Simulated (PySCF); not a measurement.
C4H8O2, charge -1, doublet, at a GFN2-xTB geometry (a state made from the parent by changing its charge; the spin is typed, not shown lowest) (in this run its highest filled SCF level lies above zero, so its values depend strongly on the basis, on diffuse functions most of all). Base run: CCSD/STO-3G in PySCF.

Here is a job for PySCF.
```python
from pyscf import gto, scf, cc

mol = gto.Mole()
mol.atom = '''
    C     2.018566   -0.975553   -0.247857
    C     1.371323    0.414008   -0.145058
    O     0.139002    0.480805   -0.775635
    C    -1.039960    0.469898    0.156672
    C    -1.972761   -0.645311   -0.306493
    O    -0.813090    0.682527    1.404234
    H     1.369887   -1.709579    0.224018
    H     2.152941   -1.253025   -1.293242
    H     2.988803   -0.983644    0.251236
    H     1.220405    0.669281    0.918793
    H     2.047183    1.162009   -0.598350
    H    -2.933931   -0.536881    0.198288
    H    -1.591866   -1.660113   -0.088147
    H    -2.123722   -0.572958   -1.384964
'''
mol.basis = 'sto-3g'
mol.charge = -1
mol.spin = 1
mol.verbose = 4
mol.build()

mf = scf.UHF(mol)
mf.kernel()

mycc = cc.CCSD(mf)
mycc.kernel()
print('E(CCSD) = %.10f' % mycc.e_tot)
```

Variants of this job, named by their change:

```tsv
change	ΔE vs base (mEh)	MP2 correlation (Eh)	CC correlation without the perturbative part (Eh)	basis functions	core-seconds (rough)
base	0.000	-0.26675	-0.34434	38	5
frozen = 5	1.400	-0.26516	-0.34294	38	3
cart = on	0.000	-0.26675	-0.34434	38	5
cc.direct = True	0.000	-0.26675	-0.34434	38	20
density fitting = JK and correlation	-0.515	-0.26668	-0.34428	38	6
frozen = 6	1.716	-0.26480	-0.34262	38	2
frozen = 7	18.875	-0.25060	-0.32546	38	3
method = ccsd(t)	-6.213	-0.26675	-0.34434	38	9
method = cisd	43.806	-	-	38	2
method = mp2	77.582	-0.26675	-	38	0.6
```

Open shells are given as the SCF converged; they aren't shown to be the lowest states, and a large step between rows can be another state.
